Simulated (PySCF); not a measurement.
Gas-phase reaction: Si₂C + 4 SiH₂Cl + 2 Cl₂ ⇌ 6 SiHCl + CH₂Cl₂

Energies from PySCF, thermal terms from the rigid-rotor harmonic-oscillator model, ideal gas at 1 bar. † marks an energy on the PBE0/def2-TZVP geometry and frequencies; other levels use their own. CCSD(T) freezes the core. Open shells (unrestricted): SiH₂Cl (multiplicity 2); the rest are closed-shell singlets. SiH₂Cl, SiHCl: computed as isolated molecules; such fragments, hydroxides, amides, oligomers or adducts are transient or little studied in the gas. CCSD(T) isn't extrapolated to the basis-set limit. Warning, large T1 diagnostic: Si₂C (CCSD(T)/def2-SVP†).

```csv
level,"ΔH°(298 K), kJ"
CCSD(T)/def2-SVP†,-435
M06-2X/def2-TZVP†,…
PBE/def2-SVP,-402
PBE0/def2-SVP†,…
LDA/def2-TZVP†,-399
```

Problem. Some entries are withheld; supply them.

Solution. 
- M06-2X/def2-TZVP†, ΔH°(298 K), kJ: -409
- PBE0/def2-SVP†, ΔH°(298 K), kJ: -408
